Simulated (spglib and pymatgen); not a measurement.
**Sc2Fe3Ru in P6₃/mmc**

Space group P6₃/mmc (No. 194); a = 4.936 Å, b = 4.936 Å, c = 8.351 Å, α = 90.00°, β = 90.00°, γ = 120.00°

```tsv
atom	site	symmetry	x	y	z
Sc	4f	3m.	0.3333	0.6667	0.0633
Fe	6h	mm2	0.3443	0.1721	0.2500
Ru	2a	-3m.	0.0000	0.0000	0.0000
```

All Sc atoms are moved by 0.15 Å along [100], the rest is kept.

Q: What space group results, and how do the sites split?

A: Orthorhombic, point group mm2 (order 4, from 24), Pearson symbol oS24. Geometry alone; nothing is said of energy. Sites in one of the equivalent settings:

Space group Ama2 (No. 40); a = 8.3515 Å, b = 8.5487 Å, c = 4.9356 Å, α = 90.00°, β = 90.00°, γ = 90.00°

```tsv
atom	site	symmetry	x	y	z
Sc	8c	1	0.0633	0.1667	0.5304
Fe	4b	m..	0.2500	0.1721	0.0000
Fe	4b	m..	0.2500	0.4139	0.2418
Fe	4b	m..	0.7500	0.0861	0.2582
Ru	4a	..2	0.0000	0.0000	0.0000
```

Structure: Materials Project mp-1219434, relaxed with DFT. Worked out with spglib and pymatgen to 0.01 Å.
